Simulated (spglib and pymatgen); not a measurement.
Space group I4/mmm (No. 139); a = b = 7.011 Å, c = 5.345 Å, α = β = γ = 90.00°

| atom | site | symmetry | x | y | z |
|---|---|---|---|---|---|
| Ce | 2a | 4/mmm | 0.0000 | 0.0000 | 0.0000 |
| Zn | 4d | -4m2 | 0.0000 | 0.5000 | 0.2500 |
| Au | 8h | m.2m | 0.3016 | 0.3016 | 0.0000 |

The cell is strained by -2 % along [111]; perpendicular directions and fractional coordinates are kept.

Task: Which space group has the crystal after this change?

Result: Monoclinic, point group 2/m (order 4, from 16), Pearson symbol mS14. (No energy is implied.) Sites in one of the equivalent settings:

Space group C2/m (No. 12); a = 5.3215 Å, b = 9.9145 Å, c = 5.5192 Å, α = γ = 90.00°, β = 117.85°

```csv
atom,site,symmetry,x,y,z
Ce,2a,2/m,0.0000,0.0000,0.0000
Zn,4h,2,0.5000,0.2500,0.5000
Au,4i,m,0.3016,0.0000,0.6032
Au,4g,2,0.0000,0.3016,0.0000
```

Structure: Materials Project mp-1077954, relaxed with DFT. Analysis: spglib and pymatgen, 0.01 Å.
